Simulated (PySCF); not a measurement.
Gas-phase reaction: BH2Cl = BH + HCl

Computed with PySCF and rigid-rotor harmonic-oscillator thermochemistry at 1 bar. † marks an energy on the PBE0/def2-TZVP geometry and frequencies. CCSD(T) freezes the core. All species are closed-shell singlets. BH2Cl: computed as isolated molecules; such fragments, hydroxides, amides, oligomers or adducts are transient or little studied in the gas. CCSD(T) isn't extrapolated to the basis-set limit; its ΔH°(298 K) is 431.7 kJ in def2-SVP and 419.1 kJ in def2-TZVPP. The harmonic model lacks anharmonicity and excited electronic states, which grow with temperature; levels with a mode under 35 cm⁻¹ are left out.

```csv
level,"ΔE electronic, kJ","ΔH°(298 K), kJ","ΔS°(298 K), J/K","ΔG°(1000 K), kJ"
CCSD(T)/def2-SVP†,448,432,124,303
CCSD(T)/def2-TZVPP†,436,419,124,290
PBE/def2-TZVP†,480,464,124,335
PBE0/def2-QZVP†,477,460,124,332
r2SCAN/def2-TZVP†,491,474,124,346
ωB97M-V/def2-TZVP†,460,443,124,314
```
ΔH° is lowest at CCSD(T)/def2-TZVPP† and highest at r2SCAN/def2-TZVP†. No reference value is set beside these.
